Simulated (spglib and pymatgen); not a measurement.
**BaFeCoPbO5 in Pnma**

Space group Pnma (No. 62); a = 5.7966 Å, b = 4.0306 Å, c = 21.2852 Å, α = 90.00°, β = 90.00°, γ = 90.00°

```csv
atom,site,symmetry,x,y,z
Ba,4c,.m.,0.0095,0.2500,0.8118
Fe,4c,.m.,0.4994,0.2500,0.4455
Co,4c,.m.,0.4896,0.2500,0.1856
Pb,4c,.m.,0.0114,0.2500,0.5721
O,4c,.m.,0.0106,0.2500,0.6780
O,4c,.m.,0.2309,0.2500,0.2528
O,4c,.m.,0.2338,0.2500,0.3934
O,4c,.m.,0.2569,0.2500,0.1134
O,4c,.m.,0.0216,0.7500,0.0399
```

Question: Expand the sites to the full conventional cell.

Answer: 36 atoms, in fractional coordinates:

```
atom       x       y       z
----  ------  ------  ------
Ba    0.0095  0.2500  0.8118
Ba    0.4905  0.7500  0.3118
Ba    0.5095  0.2500  0.6882
Ba    0.9905  0.7500  0.1882
Fe    0.0006  0.7500  0.9455
Fe    0.4994  0.2500  0.4455
Fe    0.5006  0.7500  0.5545
Fe    0.9994  0.2500  0.0545
Co    0.0104  0.7500  0.6856
Co    0.4896  0.2500  0.1856
Co    0.5104  0.7500  0.8144
Co    0.9896  0.2500  0.3144
Pb    0.0114  0.2500  0.5721
Pb    0.4886  0.7500  0.0721
Pb    0.5114  0.2500  0.9279
Pb    0.9886  0.7500  0.4279
O     0.0106  0.2500  0.6780
O     0.4894  0.7500  0.1780
O     0.5106  0.2500  0.8220
O     0.9894  0.7500  0.3220
O     0.2309  0.2500  0.2528
O     0.2691  0.7500  0.7528
O     0.7309  0.2500  0.2472
O     0.7691  0.7500  0.7472
O     0.2338  0.2500  0.3934
O     0.2662  0.7500  0.8934
O     0.7338  0.2500  0.1066
O     0.7662  0.7500  0.6066
O     0.2431  0.7500  0.6134
O     0.2569  0.2500  0.1134
O     0.7431  0.7500  0.8866
O     0.7569  0.2500  0.3866
O     0.0216  0.7500  0.0399
O     0.4784  0.2500  0.5399
O     0.5216  0.7500  0.4601
O     0.9784  0.2500  0.9601
```

Structure: Materials Project mp-1201579, relaxed with DFT. Analysis: spglib and pymatgen, 0.01 Å.
